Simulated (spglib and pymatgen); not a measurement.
# La(CuO$_{2}$)$_{2}$: a form to analyse

```yaml
crystal:
  lattice:
    - [4.10895, -4.87453, 0.00000]
    - [4.10895, 4.87453, 0.00000]
    - [-4.05275, 0.00000, 4.19153]
  atoms:
    - { symbol: La, position: [0.12460, 0.87540, 0.25000] }
    - { symbol: La, position: [0.87540, 0.12460, 0.75000] }
    - { symbol: Cu, position: [0.50000, 0.00000, 0.00000] }
    - { symbol: Cu, position: [0.00000, 0.50000, 0.50000] }
    - { symbol: Cu, position: [0.50000, 0.50000, 0.00000] }
    - { symbol: Cu, position: [0.50000, 0.50000, 0.50000] }
    - { symbol: O, position: [0.82407, 0.47265, 0.67457] }
    - { symbol: O, position: [0.17593, 0.52735, 0.32543] }
    - { symbol: O, position: [0.52735, 0.17593, 0.82543] }
    - { symbol: O, position: [0.47265, 0.82407, 0.17457] }
    - { symbol: O, position: [0.69764, 0.85278, 0.88926] }
    - { symbol: O, position: [0.30236, 0.14722, 0.11074] }
    - { symbol: O, position: [0.14722, 0.30236, 0.61074] }
    - { symbol: O, position: [0.85278, 0.69764, 0.38926] }
```

Question: Convert this structure to an XYZ file.

Answer: 
```xyz
14
Lattice="4.1090 -4.8745 0.0000 4.1090 4.8745 0.0000 -4.0527 0.0000 4.1915" Properties=species:S:1:pos:R:3 pbc="T T T"
La     3.0958     3.6598     1.0479
La     1.0694    -3.6598     3.1436
Cu     2.0545    -2.4373     0.0000
Cu     0.0281     2.4373     2.0958
Cu     4.1090     0.0000     0.0000
Cu     2.0826     0.0000     2.0958
O      2.5943    -1.7130     2.8275
O      1.5709     1.7130     1.3640
O     -0.4555    -1.7130     3.4598
O      4.6207     1.7130     0.7317
O      2.7667     0.7562     3.7274
O      1.3985    -0.7562     0.4642
O     -0.6279     0.7562     2.5599
O      4.7930    -0.7562     1.6316
```

The structure is the DFT-relaxed one (GGA, GGA+U or r2SCAN) of Materials Project entry mp-9416. Analysis: spglib and pymatgen, 0.01 Å.
